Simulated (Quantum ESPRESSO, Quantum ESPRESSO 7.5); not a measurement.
# RbSrBr3 (cubic perovskite type): gap and tunnelling decay against the lattice constant

How does squeezing or stretching RbSrBr3 (cubic perovskite type) change its quality as a tunnel barrier?

Calculated with Quantum ESPRESSO 7.5; plane-wave DFT, PBE, GBRV ultrasoft pseudopotentials.

Report form: the programs' logs are mostly left out.

The structure was built from a prototype and need not be the compound's stable phase.

**1. The structure**

Symmetry: Pm-3m, No. 221, cubic system. Conventional cell: a = 5.641 Å, b = 5.641 Å, c = 5.641 Å, α = 90.00°, β = 90.00°, γ = 90.00°. Nearest to Rb lie 12 Br at 3.99 Å. Nearest to Br lie 2 Sr at 2.82 Å and 4 Rb at 3.99 Å. Sr has 6 Br at 2.82 Å nearest. Farther neighbours and most contacts between anions are not listed.

**2. SCF with pw.x, a = 5.641 Å**

pwcond needs a cell whose third axis lies along the current and stands perpendicular to the other two.

The input, a0.scf.in:

```
&control
  prefix = 'a0.scf'
  outdir = './out'
  pseudo_dir = './pseudo'
  calculation = 'scf'
  tprnfor = .true.
/
&system
  ibrav = 0
  nat = 5
  ntyp = 3
  ecutwfc = 40
  ecutrho = 200
  occupations = 'fixed'
  nbnd = 24
/
&electrons
  conv_thr = 1e-09
  mixing_beta = 0.6
  electron_maxstep = 120
/
ATOMIC_SPECIES
  Rb  85.4678  rb_pbe_v1.uspp.F.UPF
  Br  79.9040  br_pbe_v1.4.uspp.F.UPF
  Sr  87.6200  sr_pbe_v1.uspp.F.UPF
CELL_PARAMETERS angstrom
  5.64100000000000 0.00000000000000 0.00000000000000
  0.00000000000000 5.64100000000000 0.00000000000000
  0.00000000000000 0.00000000000000 5.64100000000000
ATOMIC_POSITIONS crystal
  Rb  0.000000000000 0.000000000000 0.000000000000
  Br  0.500000000000 0.500000000000 0.000000000000
  Sr  0.500000000000 0.500000000000 0.500000000000
  Br  0.500000000000 0.000000000000 0.500000000000
  Br  0.000000000000 0.500000000000 0.500000000000
K_POINTS automatic
  4 4 4 0 0 0
```

Started as:

```bash
$ OMP_NUM_THREADS=1 mpirun -n 4 pw.x -nk 4 -in a0.scf.in > a0.scf.out
```

Wall time 11 s (4 MPI ranks of Arm Neoverse V1, shared host); peak memory 0.37 GiB; 44 s of CPU time.

Read from the output:

| Property | Result |
| --- | --- |
| free energy | -3599.1267 eV |
| valence top, on the run's zero | 2.449 eV |
| conduction bottom, on the run's zero | 6.621 eV |
| gap by band count | 4.172 eV |

**3. Complex band structure, a = 5.641 Å**

ikind = 0 solves one period of the crystal for all kz, real and complex, at each energy and k across. ewind and epsproj trim the two-dimensional plane-wave basis; nz1 sets the subslabs.

The input, a0.cbs.in:

```
&inputcond
  outdir = './out'
  prefixl = 'a0.scf'
  band_file = 'a0.cbs'
  ikind = 0
  ewind = 4.0
  epsproj = 1e-05
  nz1 = 7
  energy0 = 5.98
  denergy = -0.23
/
3
  0.00000000 0.00000000 1.00000000
  0.50000000 0.00000000 1.00000000
  0.50000000 0.50000000 1.00000000
31
```

Started as:

```bash
$ OMP_NUM_THREADS=1 mpirun -n 4 pwcond.x -in a0.cbs.in > a0.cbs.out
```

The job ended after 8.5 min (4 MPI ranks; peak memory 0.46 GiB; 34 min of CPU time).

Numbers from this step:

| Item | Value |
| --- | --- |
| peak of the smallest κ at the zone centre | 0.286 Å⁻¹ |
| energy of the peak at the zone centre | 2.3 eV |
| peak of the smallest κ at (1/2, 0) | 0.326 Å⁻¹ |
| peak of the smallest κ at (1/2, 1/2) | 0.35 Å⁻¹ |

K across = (0, 0) in the cell's reciprocal vectors; values within 0.0025 1/Å of each other count once, columns are sorted by size at each energy, a dash where no further value was kept. Im kz of the slowest decaying states against energy, zero at the highest filled level of the SCF mesh:

| energy (eV) | decay 1 (Å⁻¹) | decay 2 (Å⁻¹) | decay 3 (Å⁻¹) |
| --- | --- | --- | --- |
| -0.92 | 0.306 | 0.359 | 0.911 |
| -0.69 | 0.407 | 0.738 | 0.968 |
| -0.46 | 0.289 | 0.3 | 0.439 |
| -0.23 | 0.399 | 0.461 | 0.566 |
| 0.00 | 0.12 | 0.27 | 0.456 |
| 0.23 | 0.17 | 0.345 | 0.486 |
| 0.46 | 0.203 | 0.385 | 0.492 |
| 0.69 | 0.227 | 0.411 | 0.494 |
| 0.92 | 0.245 | 0.428 | 0.494 |
| 1.15 | 0.258 | 0.439 | 0.491 |
| 1.38 | 0.269 | 0.446 | 0.486 |
| 1.61 | 0.277 | 0.448 | 0.479 |
| 1.84 | 0.282 | 0.447 | 0.47 |
| 2.07 | 0.285 | 0.444 | 0.46 |
| 2.30 | 0.286 | 0.438 | 0.447 |
| 2.76 | 0.279 | 0.419 | 0.528 |
| 2.99 | 0.27 | 0.404 | 0.517 |
| 3.22 | 0.256 | 0.389 | 0.505 |
| 3.45 | 0.235 | 0.373 | 0.492 |
| 3.68 | 0.203 | 0.352 | 0.361 |
| 3.91 | 0.154 | 0.328 | 0.349 |
| 4.14 | 0.055 | 0.3 | 0.338 |
| 4.37 | 0.266 | 0.328 | 0.419 |
| 4.60 | 0.224 | 0.318 | 0.395 |
| 4.83 | 0.169 | 0.308 | 0.367 |
| 5.06 | 0.075 | 0.173 | 0.297 |
| 5.29 | 0.285 | 0.3 | 0.382 |
| 5.52 | 0.212 | 0.256 | 0.27 |
| 5.75 | 0.199 | 0.238 | 0.279 |
| 5.98 | 0.109 | 0.137 | 0.254 |

K across = (1/2, 0) in the cell's reciprocal vectors; values within 0.0025 1/Å of each other count once, columns are sorted by size at each energy, a dash where no further value was kept. Table of Im kz of the slowest decaying states by energy, zero at the highest filled level of the SCF mesh:

| energy (eV) | decay 1 (Å⁻¹) | decay 2 (Å⁻¹) | decay 3 (Å⁻¹) |
| --- | --- | --- | --- |
| -0.92 | 0.072 | 0.093 | 0.118 |
| -0.69 | 0.432 | 0.531 | 0.575 |
| -0.23 | 0.095 | 0.16 | 0.601 |
| 0.00 | 0.067 | 0.171 | 0.286 |
| 0.46 | 0.24 | 0.371 | 0.392 |
| 0.69 | 0.262 | 0.419 | 0.469 |
| 1.15 | 0.291 | 0.451 | 0.607 |
| 1.38 | 0.301 | 0.459 | 0.611 |
| 1.61 | 0.309 | 0.463 | 0.612 |
| 2.07 | 0.32 | 0.462 | 0.607 |
| 2.30 | 0.324 | 0.457 | 0.603 |
| 2.76 | 0.326 | 0.441 | 0.588 |
| 2.99 | 0.326 | 0.43 | 0.578 |
| 3.45 | 0.323 | 0.401 | 0.555 |
| 3.68 | 0.319 | 0.383 | 0.541 |
| 3.91 | 0.315 | 0.362 | 0.525 |
| 4.37 | 0.302 | 0.309 | 0.489 |
| 4.60 | 0.276 | 0.294 | 0.468 |
| 5.06 | 0.181 | 0.271 | 0.417 |
| 5.29 | 0.096 | 0.255 | 0.387 |
| 5.75 | 0.201 | 0.307 | 0.35 |
| 5.98 | 0.146 | 0.191 | 0.293 |

K across = (1/2, 1/2) in the cell's reciprocal vectors; values within 0.0025 1/Å of each other count once, columns are sorted by size at each energy, a dash where no further value was kept. The Im kz of the slowest decaying states by energy, zero at the highest filled level of the SCF mesh:

| energy (eV) | decay 1 (Å⁻¹) | decay 2 (Å⁻¹) | decay 3 (Å⁻¹) |
| --- | --- | --- | --- |
| -0.92 | 0.017 | 0.537 | 0.883 |
| -0.69 | 0.084 | 0.564 | 0.896 |
| -0.23 | 0.211 | 0.598 | 0.747 |
| 0.00 | 0.017 | 0.066 | 0.243 |
| 0.46 | 0.285 | 0.322 | 0.619 |
| 0.69 | 0.3 | 0.388 | 0.621 |
| 1.15 | 0.322 | 0.489 | 0.617 |
| 1.38 | 0.33 | 0.532 | 0.613 |
| 1.61 | 0.337 | 0.575 | 0.607 |
| 2.07 | 0.346 | 0.59 | 0.689 |
| 2.30 | 0.348 | 0.579 | 0.756 |
| 2.76 | 0.35 | 0.551 | 0.722 |
| 2.99 | 0.35 | 0.535 | 0.709 |
| 3.45 | 0.347 | 0.497 | 0.683 |
| 3.68 | 0.344 | 0.474 | 0.669 |
| 3.91 | 0.34 | 0.449 | 0.654 |
| 4.37 | 0.329 | 0.389 | 0.622 |
| 4.60 | 0.323 | 0.352 | 0.593 |
| 5.06 | 0.257 | 0.307 | 0.525 |
| 5.29 | 0.186 | 0.298 | 0.485 |
| 5.75 | 0.275 | 0.391 | 0.495 |
| 5.98 | 0.261 | 0.33 | 0.445 |

**4. SCF with pw.x, a = 5.821 Å**

a1.scf.in, as its differences from the input of step 2:

```diff
@@ -1,3 +1,3 @@
 &control
-  prefix = 'a0.scf'
+  prefix = 'a1.scf'
   outdir = './out'
@@ -26,5 +26,5 @@
 CELL_PARAMETERS angstrom
-  5.64100000000000 0.00000000000000 0.00000000000000
-  0.00000000000000 5.64100000000000 0.00000000000000
-  0.00000000000000 0.00000000000000 5.64100000000000
+  5.82100000000000 0.00000000000000 0.00000000000000
+  0.00000000000000 5.82100000000000 0.00000000000000
+  0.00000000000000 0.00000000000000 5.82100000000000
 ATOMIC_POSITIONS crystal
```

Started as:

```bash
$ OMP_NUM_THREADS=1 mpirun -n 4 pw.x -nk 4 -in a1.scf.in > a1.scf.out
```

Run time: 12 s. Hardware: 4 MPI ranks; peak memory 0.52 GiB.

This step gave:

| Property | Result |
| --- | --- |
| free energy | -3599.4771 eV |
| valence top, on the run's zero | 1.706 eV |
| conduction bottom, on the run's zero | 5.728 eV |
| gap by band count | 4.022 eV |

**5. Complex bands with pwcond.x, a = 5.821 Å**

a1.cbs.in, as its differences from the input of step 3:

```diff
@@ -2,4 +2,4 @@
   outdir = './out'
-  prefixl = 'a0.scf'
-  band_file = 'a0.cbs'
+  prefixl = 'a1.scf'
+  band_file = 'a1.cbs'
   ikind = 0
```

Started as:

```bash
$ OMP_NUM_THREADS=1 mpirun -n 4 pwcond.x -in a1.cbs.in > a1.cbs.out
```

The job ended after 9.4 min (4 MPI ranks; peak memory 0.48 GiB).

Read from the output:

| Quantity | Value |
| --- | --- |
| peak of the smallest κ at the zone centre | 0.292 Å⁻¹ |
| energy of the peak at the zone centre | 2.07 eV |
| peak of the smallest κ at (1/2, 0) | 0.334 Å⁻¹ |
| peak of the smallest κ at (1/2, 1/2) | 0.36 Å⁻¹ |

K across = (0, 0) in the cell's reciprocal vectors; values within 0.0025 1/Å of each other count once, columns are sorted by size at each energy, a dash where no further value was kept. Im kz of the slowest decaying states against energy, zero at the highest filled level of the SCF mesh:

```csv
energy (eV),decay 1 (Å⁻¹),decay 2 (Å⁻¹),decay 3 (Å⁻¹)
-0.92,0.129,0.344,0.423
-0.69,0.2,0.405,0.756
-0.23,0.386,0.468,0.574
0.00,0.142,0.294,0.459
0.46,0.221,0.403,0.502
0.69,0.243,0.43,0.505
1.15,0.272,0.459,0.501
1.38,0.281,0.466,0.496
1.61,0.287,0.469,0.489
2.07,0.292,0.466,0.567
2.30,0.29,0.455,0.46
2.76,0.278,0.425,0.441
2.99,0.265,0.409,0.429
3.45,0.218,0.378,0.396
3.68,0.176,0.364,0.375
3.91,0.104,0.351,0.476
4.37,0.291,0.327,0.435
4.60,0.252,0.315,0.411
5.06,0.125,0.275,0.289
5.29,0.274,0.317,0.404
5.75,0.218,0.233,0.289
5.98,0.136,0.168,0.246
```

**6. Self-consistent run, a = 6.001 Å**

a2.scf.in, as its differences from the input of step 4:

```diff
@@ -1,3 +1,3 @@
 &control
-  prefix = 'a1.scf'
+  prefix = 'a2.scf'
   outdir = './out'
@@ -26,5 +26,5 @@
 CELL_PARAMETERS angstrom
-  5.82100000000000 0.00000000000000 0.00000000000000
-  0.00000000000000 5.82100000000000 0.00000000000000
-  0.00000000000000 0.00000000000000 5.82100000000000
+  6.00100000000000 0.00000000000000 0.00000000000000
+  0.00000000000000 6.00100000000000 0.00000000000000
+  0.00000000000000 0.00000000000000 6.00100000000000
 ATOMIC_POSITIONS crystal
```

Started as:

```bash
$ OMP_NUM_THREADS=1 mpirun -n 4 pw.x -nk 4 -in a2.scf.in > a2.scf.out
```

Elapsed: 13 s, on 4 MPI ranks; peak memory 0.48 GiB.

Numbers from this step:

- free energy: -3599.5748 eV
- valence top, on the run's zero: 1.064 eV
- conduction bottom, on the run's zero: 4.937 eV
- gap by band count: 3.873 eV

The run needed 8 iterations to bring the estimated error under 1e-09 Ry.

**7. Complex band structure, a = 6.001 Å**

a2.cbs.in, as its differences from the input of step 5:

```diff
@@ -2,4 +2,4 @@
   outdir = './out'
-  prefixl = 'a1.scf'
-  band_file = 'a1.cbs'
+  prefixl = 'a2.scf'
+  band_file = 'a2.cbs'
   ikind = 0
```

Started as:

```bash
$ OMP_NUM_THREADS=1 mpirun -n 4 pwcond.x -in a2.cbs.in > a2.cbs.out
```

Wall time 10 min (4 MPI ranks); peak memory 0.5 GiB.

Read from the output:

```
peak of the smallest κ at the zone centre : 0.296 Å⁻¹
energy of the peak at the zone centre     : 1.84 eV
peak of the smallest κ at (1/2, 0)        : 0.34 Å⁻¹
peak of the smallest κ at (1/2, 1/2)      : 0.369 Å⁻¹
```

K across = (0, 0) in the cell's reciprocal vectors; values within 0.0025 1/Å of each other count once, columns are sorted by size at each energy, a dash where no further value was kept. The Im kz of the slowest decaying states by energy, zero at the highest filled level of the SCF mesh:

```
energy (eV)  decay 1 (Å⁻¹)  decay 2 (Å⁻¹)  decay 3 (Å⁻¹)
      -0.92          0.092          0.177          0.322
      -0.69          0.358          0.398          0.796
      -0.46          0.444          0.594          0.978
      -0.23          0.045          0.106          0.367
       0.00          0.158          0.308           0.46
       0.23          0.205          0.377          0.505
       0.46          0.235          0.419          0.512
       0.69          0.256          0.447          0.515
       0.92          0.272          0.465          0.514
       1.15          0.282          0.477          0.511
       1.38           0.29          0.485          0.505
       1.61          0.295          0.488          0.497
       1.84          0.296          0.487          0.586
       2.07          0.295          0.475          0.485
       2.30          0.292          0.461          0.479
       2.53          0.284          0.446          0.471
       2.76          0.273          0.429           0.46
       2.99          0.256          0.413          0.448
       3.22          0.231          0.396          0.432
       3.45          0.195           0.38          0.415
       3.68          0.137          0.364          0.394
       3.91           0.35           0.37          0.489
       4.14          0.336          0.342           0.47
       4.37          0.309          0.322          0.448
       4.60           0.27          0.307          0.423
       4.83          0.219          0.292          0.395
       5.06          0.146          0.276          0.313
       5.29          0.258          0.327           0.42
       5.52          0.191          0.237          0.283
       5.75           0.21          0.227          0.298
       5.98          0.143           0.16          0.245
```

K across = (1/2, 0) in the cell's reciprocal vectors; values within 0.0025 1/Å of each other count once, columns are sorted by size at each energy, a dash where no further value was kept. Table of Im kz of the slowest decaying states by energy, zero at the highest filled level of the SCF mesh:

```
energy (eV)  decay 1 (Å⁻¹)  decay 2 (Å⁻¹)  decay 3 (Å⁻¹)
      -0.92          0.264          0.415          0.503
      -0.69          0.037          0.087          0.131
      -0.46           0.48          0.528          0.627
      -0.23          0.127          0.182          0.586
       0.00           0.06           0.21          0.314
       0.23          0.251          0.292          0.382
       0.46          0.277          0.414          0.426
       0.69          0.296          0.455          0.544
       0.92           0.31          0.475          0.618
       1.15          0.321          0.488          0.625
       1.38          0.328          0.497          0.629
       1.61          0.334          0.501          0.629
       1.84          0.337          0.502          0.627
       2.07          0.339            0.5          0.623
       2.30           0.34          0.495          0.617
       2.53          0.339          0.488          0.608
       2.76          0.337          0.479          0.599
       2.99          0.333          0.467          0.587
       3.22          0.328          0.453          0.574
       3.45          0.322          0.437          0.559
       3.68          0.314          0.418          0.542
       3.91          0.304          0.397          0.523
       4.14          0.293          0.372          0.502
       4.37          0.279          0.343          0.478
       4.60          0.262          0.309           0.45
       4.83          0.241          0.268          0.418
       5.06          0.212          0.379          0.417
       5.29          0.134          0.169          0.264
       5.52          0.069          0.084          0.348
       5.75          0.312          0.371          0.443
       5.98          0.275           0.32          0.403
```

K across = (1/2, 1/2) in the cell's reciprocal vectors; values within 0.0025 1/Å of each other count once, columns are sorted by size at each energy, a dash where no further value was kept. Table of Im kz of the slowest decaying states by energy, zero at the highest filled level of the SCF mesh:

```csv
energy (eV),decay 1 (Å⁻¹),decay 2 (Å⁻¹),decay 3 (Å⁻¹)
-0.92,0.479,0.845,0.924
-0.69,0.014,0.156,0.538
-0.23,0.263,0.599,0.792
0.00,0.021,0.078,0.291
0.46,0.327,0.364,0.634
0.69,0.339,0.438,0.638
1.15,0.356,0.562,0.637
1.38,0.361,0.633,0.805
1.61,0.365,0.627,0.719
2.07,0.369,0.61,0.711
2.30,0.369,0.598,0.705
2.76,0.365,0.569,0.689
2.99,0.362,0.551,0.678
3.45,0.353,0.509,0.654
3.68,0.346,0.485,0.64
3.91,0.339,0.457,0.624
4.37,0.321,0.389,0.589
4.60,0.31,0.347,0.569
5.06,0.228,0.284,0.514
5.29,0.117,0.268,0.471
5.75,0.227,0.361,0.429
5.98,0.2,0.282,0.386
```

**8. Ground state, a = 6.181 Å**

a3.scf.in, as its differences from the input of step 6:

```diff
@@ -1,3 +1,3 @@
 &control
-  prefix = 'a2.scf'
+  prefix = 'a3.scf'
   outdir = './out'
@@ -26,5 +26,5 @@
 CELL_PARAMETERS angstrom
-  6.00100000000000 0.00000000000000 0.00000000000000
-  0.00000000000000 6.00100000000000 0.00000000000000
-  0.00000000000000 0.00000000000000 6.00100000000000
+  6.18100000000000 0.00000000000000 0.00000000000000
+  0.00000000000000 6.18100000000000 0.00000000000000
+  0.00000000000000 0.00000000000000 6.18100000000000
 ATOMIC_POSITIONS crystal
```

Started as:

```bash
$ OMP_NUM_THREADS=1 mpirun -n 4 pw.x -nk 4 -in a3.scf.in > a3.scf.out
```

Run time: 14 s. Hardware: 4 MPI ranks; peak memory 0.59 GiB; 54 s of CPU time.

This step gave:

- free energy: -3599.4889 eV
- valence top, on the run's zero: 0.5076 eV
- conduction bottom, on the run's zero: 4.233 eV
- gap by band count: 3.726 eV

**9. Complex bands with pwcond.x, a = 6.181 Å**

a3.cbs.in, as its differences from the input of step 7:

```diff
@@ -2,4 +2,4 @@
   outdir = './out'
-  prefixl = 'a2.scf'
-  band_file = 'a2.cbs'
+  prefixl = 'a3.scf'
+  band_file = 'a3.cbs'
   ikind = 0
```

Started as:

```bash
$ OMP_NUM_THREADS=1 mpirun -n 4 pwcond.x -in a3.cbs.in > a3.cbs.out
```

It took 12 min on 4 MPI ranks; peak memory 0.55 GiB; 47 min of CPU time.

Numbers from this step:

* peak of the smallest κ at the zone centre: 0.3 Å⁻¹
* energy of the peak at the zone centre: 1.61 eV
* peak of the smallest κ at (1/2, 0): 0.345 Å⁻¹
* peak of the smallest κ at (1/2, 1/2): 0.376 Å⁻¹

(Part 1 of 2 ends here.)

[Logs are printed without paths, hosts, clocks, repeated set-up lines and the standing remarks that a program may print on its own settings, such as how far it seeks lower states.]

[Hosts, paths, dates, database ids (printed as entryN), source tags and the programs' standing remarks are cut or masked in the printed files.]

[Maps of the electrostatic potential energy from the unnamed code leave out the sawtooth potential of an applied field or a dipole correction, so their vacuum need not be flat; planar profiles and work functions include it.]
